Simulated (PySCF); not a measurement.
Gas-phase reaction: 2 (H2SiO)3 + 3 H3SiOH ⇌ 3 SiO(OH)2 + 6 SiH3

Method: PySCF energies plus ideal-gas RRHO corrections (1 bar). † marks an energy on the PBE0/def2-TZVP geometry and frequencies; other levels use their own. MP2 freezes the core. Open shells (unrestricted): SiH3 (multiplicity 2); the rest are closed-shell singlets. (H2SiO)3, H3SiOH, SiO(OH)2: computed as isolated molecules; such fragments, hydroxides, amides, oligomers or adducts are transient or little studied in the gas. MP2 isn't extrapolated to the basis-set limit.

HF/def2-TZVP† gives ΔH°(298 K) = 1884 kJ.

Question: What do MP2/def2-TZVPP†, PBE0/def2-TZVP, PBE/def2-TZVP† give?

Answer: MP2/def2-TZVPP†: 1988 kJ; PBE0/def2-TZVP: 1892 kJ; PBE/def2-TZVP†: 1779 kJ. For scale, ΔH°(298 K) is 1884 kJ at this level, 2031 kJ at ωB97M-V/def2-TZVP†, and runs from 1761 to 2131 kJ over the 18 levels computed.
